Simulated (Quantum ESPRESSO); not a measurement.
Field gradients of Rb$_{3}$LuF$_{6}$ from the PAW reconstruction of the field gradient on a scalar-relativistic PBE ground state (a modified build of Quantum ESPRESSO, JTH datasets), 22.5 Ha, k-mesh 4×4×4 through Γ:

```
CELL_PARAMETERS angstrom
      0.00000     4.70779     4.70779
      4.70779     0.00000     4.70779
      4.70779     4.70779     0.00000
ATOMIC_POSITIONS crystal
  Rb 0.25000 0.25000 0.25000
  Rb 0.75000 0.75000 0.75000
  Rb 0.50000 0.50000 0.50000
  Lu 0.00000 0.00000 0.00000
  F  0.77799 0.22201 0.22201
  F  0.22201 0.77799 0.77799
  F  0.22201 0.77799 0.22201
  F  0.77799 0.22201 0.77799
  F  0.22201 0.22201 0.77799
  F  0.77799 0.77799 0.22201
```
The geometry is a computed Materials Project entry, not a measured one. It is Rb3LuF6 in Fm-3m; whether this form has been observed was not checked. Stability against distortions was not tested. Forces on the atoms reach 1.35 eV/Å at this level. The run has no spin polarisation.

Vzz is the sum of three terms, each taken along its main axis: the smooth valence density, the ions (nucleus and frozen core) with the augmentation charges of all other spheres, and the all-electron minus smooth density in the atom's own sphere. The split hangs on the datasets.  Cores are frozen. Against all-electron runs on small test molecules, this scheme's |Vzz| missed by −6 to +4 % (−29 % in KF) on F.

```csv
site,smooth valence density,ions and other spheres,own sphere,Vzz (a.u.)
"F (atoms 5, 6, 7, 8, 9, 10)",-0.455,0.471,(withheld),(withheld)
```

**Question.** Complete the blanks.

**Answer.** 
- F (atoms 5, 6, 7, 8, 9, 10), own sphere: -0.042
- F (atoms 5, 6, 7, 8, 9, 10), Vzz (a.u.): -0.026
